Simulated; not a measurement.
**Changed inputs in constrained RPA: TaBr2 (1T sheet)**

Aim: hold the target of a cRPA run on TaBr2 (1T sheet) and move one thing at a time.

Method: constrained RPA on PBE, plane waves, PAW.

Most raw output is cut from this account.

### Step 1. Starting point

The cell holds 3 atoms: 1 Ta and 2 Br. Cell: a = 3.312 Å, b = 3.312 Å, c = 30.253 Å, α = 90.0°, β = 90.0°, γ = 120.0°. Vacuum lies along c.

Coordinates:

```cif
data_structure
_symmetry_space_group_name_H-M 'P 1'
_symmetry_Int_Tables_number 1
_cell_length_a 3.3122
_cell_length_b 3.3122
_cell_length_c 30.2531
_cell_angle_alpha 90.000
_cell_angle_beta 90.000
_cell_angle_gamma 120.000
_cell_volume 287.44
loop_
_atom_site_label
_atom_site_type_symbol
_atom_site_fract_x
_atom_site_fract_y
_atom_site_fract_z
_atom_site_occupancy
Ta1 Ta 0.00000 0.00000 0.31776 1
Br2 Br 0.33333 0.66667 0.38054 1
Br3 Br 0.66667 0.33333 0.25498 1
```

The structure was relaxed with PBE. The structure was generated from a model, not taken from a measurement. The runs that relaxed it are not among those shown. The program's search for lower electronic states was switched off, so nothing shows that the state found is the lowest. Spin-orbit coupling is left out unless a step names it. The default PAW set here is soft_2. Its files were made with PBE. The Coulomb interaction is cut off across the vacuum.

### Step 2. Base: Ta t2g, bands v2 to c1, 6×6×1 mesh, medium accuracy

Constrained RPA screens the interaction with every transition except those inside the target bands, which a later many-body model would treat itself.

input.yaml

```yaml
crystal:
  lattice:
    - [0.0, 2.3421092, 2.3421092]
    - [2.3421092, -2.3421092, 0.0]
    - [17.46662, 17.46662, -17.46662]
  atoms:
    - { symbol: Ta, position: [0.0, 0.0, 0.3177617107] }
    - { symbol: Br, position: [0.3333333333, 0.6666666667, 0.3805448197] }
    - { symbol: Br, position: [0.6666666667, 0.3333333333, 0.2549786017] }
  periodic: [true, true, false]
kpoints:
  mp_grid: { grid: [12, 12, 1] }
hamiltonian:
  xc: pbe
scf:
  occupations: { method: gaussian, width: 0.08 }
  n_extra_bands: 19
  max_iter: 150
  lower_state_search: "off"
output:
  crpa:
    kmesh: [6, 6, 1]
    target_bands: [v2, c1]
    projections: [{ species: Ta, l: d, shell: 5, orbitals: [dxz, dyz, dxy] }]
  local_orbitals:
    kmesh: [12, 12, 1]
    orbitals: [{ species: Ta, l: d, shell: 5, orbitals: [dxz, dyz, dxy] }]
    window: { bands: [v2, c1] }
    seedname: lo
```

Command:

```sh
$ dft run input.yaml --threads 4 --pin off --max-ram 14745MiB --backend cpu --events-out ev --progress --plain --runs-dir out
```

It took 76 s on 4 threads of Arm Neoverse V1, shared host; peak memory 1.7 GiB.

This step gave:

```
U                                                 : 2.551 eV
U prime (inter-orbital)                           : 2.148 eV
J                                                 : 0.1705 eV
bare V                                            : 7.951 eV
bare J                                            : 0.2559 eV
stated bound on U                                 : 0.005065 eV
U over bare V                                     : 0.3208
electrons in the window                           : 3.000
head of the constrained inverse dielectric matrix : 0.6480
least eigenvalue of the projection's overlap      : 0.2998
target functions                                  : 3
bands in the sums                                 : 30
r.m.s. miss of the model bands                    : 0.009763 eV
width of the target bands                         : 4.707 eV
weight of the projected orbitals in the window    : 0.7722
```

On the Ta t2g shell, screening brings the on-site interaction from 8.0 eV down to U = 2.55 eV.

### Step 3. Changed: 9×9×1 mesh

input.yaml: that of step 2 with these lines changed.

```diff
@@ -21,9 +21,4 @@
   crpa:
-    kmesh: [6, 6, 1]
+    kmesh: [9, 9, 1]
     target_bands: [v2, c1]
     projections: [{ species: Ta, l: d, shell: 5, orbitals: [dxz, dyz, dxy] }]
-  local_orbitals:
-    kmesh: [12, 12, 1]
-    orbitals: [{ species: Ta, l: d, shell: 5, orbitals: [dxz, dyz, dxy] }]
-    window: { bands: [v2, c1] }
-    seedname: lo
```

It took 4.2 min on 4 threads; peak memory 1.8 GiB.

This step gave:

```yaml
u: 2.510 eV
u_prime_inter_orbital: 2.114 eV
j: 0.1673 eV
bare_v: 7.833 eV
bare_j: 0.2508 eV
stated_bound_on_u: 0.004890 eV
u_over_bare_v: 0.3204
electrons_in_the_window: 3.000
head_of_the_constrained_inverse_dielectric_matrix: 0.6719
least_eigenvalue_of_the_projection_s_overlap: 0.2295
target_functions: 3
bands_in_the_sums: 30
width_of_the_target_bands: 4.707 eV
weight_of_the_projected_orbitals_in_the_window: 0.7722
```

On the Ta t2g shell, screening brings the on-site interaction from 7.8 eV down to U = 2.51 eV.

### Step 4. Changed: 3×3×1 mesh

input.yaml: that of step 3 with these lines changed.

```diff
@@ -21,3 +21,3 @@
   crpa:
-    kmesh: [9, 9, 1]
+    kmesh: [3, 3, 1]
     target_bands: [v2, c1]
```

Elapsed: 29 s, on 4 threads; peak memory 1.6 GiB.

Numbers from this step:

```
U                                                 : 3.078 eV
U prime (inter-orbital)                           : 2.511 eV
J                                                 : 0.2467 eV
bare V                                            : 9.929 eV
bare J                                            : 0.3577 eV
stated bound on U                                 : 0.006391 eV
U over bare V                                     : 0.3100
electrons in the window                           : 3.000
head of the constrained inverse dielectric matrix : 0.5658
least eigenvalue of the projection's overlap      : 0.6645
target functions                                  : 3
bands in the sums                                 : 30
width of the target bands                         : 4.707 eV
weight of the projected orbitals in the window    : 0.7722
```

On the Ta t2g shell, screening brings the on-site interaction from 9.9 eV down to U = 3.08 eV.

### Step 5. Changed: smooth pair densities

input.yaml: that of step 4 with these lines changed.

```diff
@@ -21,4 +21,5 @@
   crpa:
-    kmesh: [3, 3, 1]
+    kmesh: [6, 6, 1]
     target_bands: [v2, c1]
     projections: [{ species: Ta, l: d, shell: 5, orbitals: [dxz, dyz, dxy] }]
+    pair_densities: pseudo
```

Elapsed: 59 s, on 4 threads; peak memory 1.6 GiB.

This step gave:

| Property | Result |
| --- | --- |
| U | 2.563 eV |
| U prime (inter-orbital) | 2.150 eV |
| J | 0.1749 eV |
| bare V | 7.951 eV |
| bare J | 0.2559 eV |
| stated bound on U | 0.001998 eV |
| U over bare V | 0.3223 |
| electrons in the window | 3.000 |
| head of the constrained inverse dielectric matrix | 0.6487 |
| least eigenvalue of the projection's overlap | 0.2998 |
| target functions | 3 |
| bands in the sums | 30 |
| width of the target bands | 4.707 eV |
| weight of the projected orbitals in the window | 0.7722 |

On the Ta t2g shell, screening brings the on-site interaction from 8.0 eV down to U = 2.56 eV.

### Step 6. Changed: sums over states

input.yaml: that of step 5 with these lines changed.

```diff
@@ -24,2 +24,4 @@
     projections: [{ species: Ta, l: d, shell: 5, orbitals: [dxz, dyz, dxy] }]
-    pair_densities: pseudo
+    accuracy: sum_over_states
+    n_empty_bands: 56
+    ecut_chi: 70
```

The job ended after 14 s (4 threads; peak memory 0.79 GiB; 51 s of CPU time).

This variant gives U = 2.59 eV against 2.55 eV. It is a finite sum over empty states with no bound on its error and stays out of the table below.

### Step 7. Changed: a keyword of another program

input.yaml: that of step 6 with these lines changed.

```diff
@@ -24,4 +24,2 @@
     projections: [{ species: Ta, l: d, shell: 5, orbitals: [dxz, dyz, dxy] }]
-    accuracy: sum_over_states
-    n_empty_bands: 56
-    ecut_chi: 70
+    NCRPA_BANDS: 1
```

Wall time 0.02 s (4 threads); peak memory 0.023 GiB.

The run ended with an error.

The program's message: “Error: YAML parse error: error: line 25 column 5: unknown field `NCRPA_BANDS`, expected one of accuracy, bounded_pairs, pair_densities, n_empty_bands, n_guard_bands, ecut_chi, kmesh, target_bands, pro …”

The fault put into this input: a keyword of another program.

### Step 8. Changed: strain +1.5%

The cell differs from the one that the last finished run ended in (a 3.312 → 3.362 Å, b 3.312 → 3.362 Å).

input.yaml, the sections that differ from step 7:

```yaml
crystal:
  lattice:
    - [0.0, 2.377240838, 2.377240838]
    - [2.377240838, -2.377240838, 0.0]
    - [17.46662, 17.46662, -17.46662]
  atoms:
    - { symbol: Ta, position: [0.0, 0.0, 0.3177617107] }
    - { symbol: Br, position: [0.3333333333, 0.6666666667, 0.3805448197] }
    - { symbol: Br, position: [0.6666666667, 0.3333333333, 0.2549786017] }
  periodic: [true, true, false]
output:
  crpa:
    kmesh: [6, 6, 1]
    target_bands: [v2, c1]
    projections: [{ species: Ta, l: d, shell: 5, orbitals: [dxz, dyz, dxy] }]
  local_orbitals:
    kmesh: [12, 12, 1]
    orbitals: [{ species: Ta, l: d, shell: 5, orbitals: [dxz, dyz, dxy] }]
    window: { bands: [v2, c1] }
    seedname: lo
# kpoints, hamiltonian, scf: as in step 7
```

It took 76 s on 4 threads; peak memory 1.8 GiB.

This step gave:

```yaml
u: 2.598 eV
u_prime_inter_orbital: 2.186 eV
j: 0.1755 eV
bare_v: 8.055 eV
bare_j: 0.2638 eV
stated_bound_on_u: 0.005225 eV
u_over_bare_v: 0.3226
electrons_in_the_window: 3.000
head_of_the_constrained_inverse_dielectric_matrix: 0.6557
least_eigenvalue_of_the_projection_s_overlap: 0.3167
target_functions: 3
bands_in_the_sums: 30
r_m_s_miss_of_the_model_bands: 0.008434 eV
width_of_the_target_bands: 4.481 eV
weight_of_the_projected_orbitals_in_the_window: 0.7830
```

On the Ta t2g shell, screening brings the on-site interaction from 8.1 eV down to U = 2.60 eV.

### Step 9. Changed: r2SCAN

This step: constrained RPA on r2SCAN, plane waves, PAW.

input.yaml, the sections that differ from step 8:

```yaml
crystal:
  lattice:
    - [0.0, 2.3421092, 2.3421092]
    - [2.3421092, -2.3421092, 0.0]
    - [17.46662, 17.46662, -17.46662]
  atoms:
    - { symbol: Ta, position: [0.0, 0.0, 0.3177617107] }
    - { symbol: Br, position: [0.3333333333, 0.6666666667, 0.3805448197] }
    - { symbol: Br, position: [0.6666666667, 0.3333333333, 0.2549786017] }
  periodic: [true, true, false]
hamiltonian:
  xc: r2scan
output:
  crpa:
    kmesh: [6, 6, 1]
    target_bands: [v2, c1]
    projections: [{ species: Ta, l: d, shell: 5, orbitals: [dxz, dyz, dxy] }]
# kpoints, scf: as in step 8
```

Wall time 3.2 min (4 threads); peak memory 2.3 GiB.

This step gave:

- U: 2.920 eV
- U prime (inter-orbital): 2.470 eV
- J: 0.1926 eV
- bare V: 8.428 eV
- bare J: 0.2819 eV
- stated bound on U: 0.006368 eV
- U over bare V: 0.3464
- electrons in the window: 3.000
- head of the constrained inverse dielectric matrix: 0.6823
- least eigenvalue of the projection's overlap: 0.3914
- target functions: 3
- bands in the sums: 30
- width of the target bands: 4.998 eV
- weight of the projected orbitals in the window: 0.7835

On the Ta t2g shell, screening brings the on-site interaction from 8.4 eV down to U = 2.92 eV.

### Step 10. Side by side

Times are wall times on 4 threads of Arm Neoverse V1, shared host, good to a factor of about two.

```csv
run,bare V (eV),U (eV),J (eV),bound on U (eV),width (eV),time
target window,7.95,2.551,0.170,0.0051,4.71,76 s
9×9×1 mesh,7.83,2.510,0.167,0.0049,4.71,4.2 min
3×3×1 mesh,9.93,3.078,0.247,0.0064,4.71,29 s
smooth pair densities,7.95,2.563,0.175,0.0020,4.71,59 s
strain +1.5%,8.05,2.598,0.175,0.0052,4.48,76 s
r2SCAN,8.43,2.920,0.193,0.0064,5.00,3.2 min
```

### Step 11. Results

- target window: U 2.55 eV, J 0.17 eV
- 9×9×1 mesh: U 2.51 eV, J 0.17 eV
- 3×3×1 mesh: U 3.08 eV, J 0.25 eV
- smooth pair densities: U 2.56 eV, J 0.17 eV
- strain +1.5%: U 2.60 eV, J 0.18 eV
- r2SCAN: U 2.92 eV, J 0.19 eV

**Reading.** 9×9×1 mesh moves U by −0.04 eV at 3.4 times the time. 3×3×1 mesh moves U by +0.53 eV at 0.38 times the time. Smooth pair densities moves U by +0.01 eV. Strain +1.5% moves U by +0.05 eV. r2SCAN moves U by +0.37 eV at 2.6 times the time. The printed bound covers the solver alone, not the mesh. The parent state is non-magnetic and the interaction static (zero frequency); U depends on the window and the orbitals, so it belongs to this model alone. Spin-orbit coupling, which is strong for atoms this heavy, is left out.

[Paths, hosts, dates, memory and timing lines, banners, echoed tables and standing remarks are left out of the program output.]

[Logs are printed without paths, hosts, clocks, repeated set-up lines and the standing remarks that a program may print on its own settings, such as how far it seeks lower states.]

[Runs of the session that timed out or met a known fault of the program may be left out.]

[Hosts, paths, dates, database ids (printed as entryN), source tags and the programs' standing remarks are cut or masked in the printed files.]
